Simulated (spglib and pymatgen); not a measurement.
```cif
data_Se6Ta4
_chemical_formula_sum 'Ta4 Se6'
_space_group_name_H-M_alt 'P21/m'
_space_group_IT_number 11
_space_group_name_Hall '-P 2yb'
_cell_length_a 6.62382
_cell_length_b 3.42564
_cell_length_c 9.27578
_cell_angle_alpha 90.000
_cell_angle_beta 104.453
_cell_angle_gamma 90.000
loop_
_space_group_symop_operation_xyz
  'x, y, z'
  '-x, -y, -z'
  '-x, y+1/2, -z'
  'x, -y+1/2, z'
loop_
_atom_site_label
_atom_site_type_symbol
_atom_site_symmetry_multiplicity
_atom_site_Wyckoff_symbol
_atom_site_fract_x
_atom_site_fract_y
_atom_site_fract_z
_atom_site_occupancy
Ta1 Ta 2 e 0.11310 0.75000 0.63298 1
Ta2 Ta 2 e 0.32471 0.75000 0.00099 1
Se1 Se 2 e 0.27164 0.25000 0.48806 1
Se2 Se 2 e 0.03267 0.25000 0.84230 1
Se3 Se 2 e 0.47562 0.25000 0.20496 1
```

Task: Do the factor-group analysis of the Γ-point phonons.

Result: Point group 2/m, 10 atoms in the primitive cell, 30 modes. Γ = 10Ag + 5Bg + 5Au + 10Bu. Acoustic: Au + 2Bu. IR active: 4Au + 8Bu. Raman active: 10Ag + 5Bg. Silent: none. (Labels as in phonopy's character tables, standard setting.)

Structure: Materials Project mp-9983, relaxed with DFT. By spglib and pymatgen, symprec 0.01 Å.
